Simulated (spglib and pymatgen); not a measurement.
Space group C2/c (No. 15); a = 9.066 Å, b = 10.431 Å, c = 15.032 Å, α = γ = 90.00°, β = 105.03°

```json
[
 {"atom": "Na", "site": "8f", "symmetry": "1", "x": "0.1160", "y": "0.1458", "z": "0.5740"},
 {"atom": "Na", "site": "8f", "symmetry": "1", "x": "0.2700", "y": "0.2218", "z": "0.1375"},
 {"atom": "Na", "site": "4e", "symmetry": "2", "x": "0.0000", "y": "0.4219", "z": "0.2500"},
 {"atom": "Na", "site": "4b", "symmetry": "-1", "x": "0.0000", "y": "0.5000", "z": "0.0000"},
 {"atom": "Ge", "site": "8f", "symmetry": "1", "x": "0.1571", "y": "0.0816", "z": "0.3612"},
 {"atom": "S", "site": "8f", "symmetry": "1", "x": "0.0522", "y": "0.2582", "z": "0.3950"},
 {"atom": "S", "site": "8f", "symmetry": "1", "x": "0.3031", "y": "0.4368", "z": "0.0271"},
 {"atom": "S", "site": "8f", "symmetry": "1", "x": "0.3686", "y": "0.1249", "z": "0.3209"},
 {"atom": "S", "site": "4e", "symmetry": "2", "x": "0.0000", "y": "0.0384", "z": "0.7500"}
]
```

Task: Decompose the zone-centre vibrations into irreducible representations and say which are IR or Raman active.

Result: Point group 2/m, 30 atoms in the primitive cell, 90 modes. Γ = 20Ag + 22Bg + 23Au + 25Bu. Acoustic: Au + 2Bu. IR active: 22Au + 23Bu. Raman active: 20Ag + 22Bg. Silent: none. (Labels as in phonopy's character tables, standard setting.)

Coordinates from mp-27752 of the Materials Project (computed, not measured). (spglib and pymatgen; tolerance 0.01 Å.)
